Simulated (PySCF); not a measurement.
Gas-phase reaction: 4 GaH(CH3)2 + 2 C3H5 (allyl) → 4 Ga(CH3)3 + C2H2 (acetylene)

Computed with PySCF and rigid-rotor harmonic-oscillator thermochemistry at 1 bar. † marks an energy on the PBE0/def2-TZVP geometry and frequencies. Open shells (unrestricted): C3H5 (allyl) (multiplicity 2); the rest are closed-shell singlets. Ga: all electrons, no relativistic terms. GaH(CH3)2: computed as isolated molecules; such fragments, hydroxides, amides, oligomers or adducts are transient or little studied in the gas. Warning, spin contamination: C3H5 (allyl) (HF/def2-TZVP†).

ωB97M-V/def2-TZVP† gives ΔH°(298 K) = -305 kJ.

Question: What do LDA/def2-TZVP†, M06-2X/def2-TZVP†, HF/def2-TZVP† give?

Answer: LDA/def2-TZVP†: -318 kJ; M06-2X/def2-TZVP†: -338 kJ; HF/def2-TZVP†: -115 kJ. For scale, ΔH°(298 K) is -305 kJ at this level, -295 kJ at ωB97X-V/def2-TZVP†, and runs from -413 to -97 kJ over the 18 levels computed.
